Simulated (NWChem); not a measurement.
# CH4Cl2OSi; SMILES [SiH](Cl)(Cl)CO

```xyz
9

O     -0.8771     2.4504     0.1169
C     -1.2047     1.1793    -0.4358
Si    -0.0875    -0.0738     0.4331
Cl    -0.7035    -1.9702    -0.1490
Cl     1.8826     0.2204    -0.1218
H     -1.3591     3.1353    -0.3713
H     -1.0334     1.1301    -1.5226
H     -2.2569     0.9009    -0.2577
H     -0.1615     0.0021     1.9048
```
Atoms are numbered in this order, from 1.

Program: NWChem. Pople sets run with spherical d functions. STO-3G and 3-21G are far too small for this property and stand as cheap habits. Coordinates come from a B3LYP/6-31G* (spherical d) optimisation. Field at 589 nm.

| level | isotropic polarisability (bohr³) | anisotropy (bohr³) |
|---|---|---|
| B3LYP/STO-3G | 28.0 | 15.8 |
| B3LYP/6-31G* | 54.6 | 16.6 |
| B3LYP/def2-SVP | 54.1 | 13.9 |
| B3LYP/def2-SVPD | … | 16.4 |

**Question.** Complete the blanks.

**Answer.** 
- B3LYP/def2-SVPD, isotropic polarisability (bohr³): 73.2
